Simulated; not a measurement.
Input and output of a self-consistent single point for La2O3 (P3m1, 5 atoms in the cell) (unnamed code).

Level of theory: PBE (plane waves, PAW; the unnamed code).

The change in words: 1 x 1 x 1 supercell, one O atom moved by 0.02 angstrom along z. Reference geometry:
```
La2O3
1.0
    1.97985    -3.42920     0.00000
    1.97985     3.42920     0.00000
    0.00000     0.00000     6.16065
La O
2 3
Direct
  0.33333   0.66667   0.24700
  0.66667   0.33333   0.75300
  0.00000   0.00000   0.00000
  0.33333   0.66667   0.64700
  0.66667   0.33333   0.35300
```

Reference input (self-consistent single point, DFT, PBE, plane waves, default PAW files): basis.ecutwfc = 420 eV; kpoints.mp_grid.grid = 7 7 4; hamiltonian.xc = pbe; hamiltonian.pseudopotentials = {kind: paw} (the program's default PAW files); scf.occupations.method = fermi_dirac; scf.occupations.width = 0.05 eV. This run's input differs from it in these lines:

Input for the unnamed code:
```diff
@@ -6,7 +6,7 @@
   atoms:
-    - { symbol: La, position: [0.33333333, 0.66666667, 0.24700000] }
-    - { symbol: La, position: [0.66666667, 0.33333333, 0.75300000] }
+    - { symbol: La, position: [0.33333300, 0.66666700, 0.24700000] }
+    - { symbol: La, position: [0.66666700, 0.33333300, 0.75300000] }
     - { symbol: O, position: [0.00000000, 0.00000000, 0.00000000] }
-    - { symbol: O, position: [0.33333333, 0.66666667, 0.64700000] }
-    - { symbol: O, position: [0.66666667, 0.33333333, 0.35300000] }
+    - { symbol: O, position: [0.33333300, 0.66666700, 0.65024600] }
+    - { symbol: O, position: [0.66666700, 0.33333300, 0.35300000] }
 basis:
```

Output, abridged:

```
SCF iter   1: F=—  HF=-14212.061638 eV  |F-HF|=—  |Δ(HF+E_count)|=         —  Δρ=2.30e-3  dr2=4.56e-3  ethr=1.77e-3  ⟨swp⟩=5.5  Hψ=3265  notcnv=0
all-band conjugate gradients solve this SCF's bands
preconditioner: auto → Resta (q_TF=auto, 2.413 Å⁻¹)
SCF iter   2: F=—  HF=-14212.062529 eV  |F-HF|=—  |Δ(HF+E_count)|=   8.92e-4  Δρ=1.46e-3  dr2=1.02e-3  ethr=1.14e-5  ⟨swp⟩=2.2  Hψ=1526  notcnv=0  defer=4
   [... lines left out ...]
SCF iter   4: F=—  HF=-14212.063154 eV  |F-HF|=—  |Δ(HF+E_count)|=   1.88e-4  Δρ=1.07e-4  dr2=8.96e-6  ethr=1.00e-6  ⟨swp⟩=2.6  Hψ=1111  notcnv=0  defer=4
SCF iter   5: F=—  HF=-14212.063121 eV  |F-HF|=—  |Δ(HF+E_count)|=   3.29e-5  Δρ=6.58e-5  dr2=3.45e-6  ethr=2.24e-8  ⟨swp⟩=2.1  Hψ=1160  notcnv=0  defer=4
SCF iter   6: F=—  HF=-14212.063121 eV  |F-HF|=—  |Δ(HF+E_count)|=   2.64e-7  Δρ=2.54e-5  dr2=4.23e-7  ethr=8.63e-9  ⟨swp⟩=2.1  Hψ=1053  notcnv=0  defer=4
SCF iter   7: F=-14212.063121 eV  HF=-14212.063121 eV  |F-HF|=4.05e-8  |Δ(HF+E_count)|=   1.00e-7  Δρ=5.78e-6  dr2=2.82e-8  ethr=2.50e-10  ⟨swp⟩=13.2  Hψ=3546  notcnv=0
SCF 1 converged in 7 iterations: F = -14212.063121 eV  dr2 = 2.82e-8
Free energy (F): -14212.063121 eV
Internal energy: -14212.063121 eV  (E = F + TS)
E sigma→0 (E₀):  -14212.063121 eV
Fermi energy:    11.343965 eV
--- Forces (eV/Å), atoms counted from 1 ---
  atom   1  La    -0.00000000     0.00000000     0.00832927
  atom   2  La     0.00000000    -0.00000000     0.05800815
  atom   3  O      0.00000000     0.00000000     0.06174097
  atom   4  O      0.00000000     0.00000000    -0.18729163
  atom   5  O      0.00000000     0.00000000     0.05921913
--- Stress (GPa, compression-positive) ---
       -1.090672      -0.000000       0.000000
       -0.000000      -1.090672       0.000000
        0.000000      -0.000000      -0.353432
  P = ⅓ Tr σ = -0.8449 GPa (-8.449 kbar)
  The stress holds the Pulay correction. Without it, at fixed plane waves, as pw.x and ABINIT print it: P = -1.2722 GPa
```

The run converged in 7 iterations. Against the reference run the free energy hardly moves (within 1 meV/atom), the pressure moves little (-0.89 to -0.84 GPa), the largest force goes from 0.046 to 0.187 eV/Å and the gap on the mesh moves little (3.863 to 3.859 eV).

The starting cell has typed, rounded lattice constants, without a prior relaxation at this level. Its lattice was rescaled by up to half a per cent. For this run, on top of that: 1 x 1 x 1 supercell, one O atom moved by 0.02 angstrom along z. The unnamed code's pressure includes its estimate of the finite-basis (Pulay) stress.
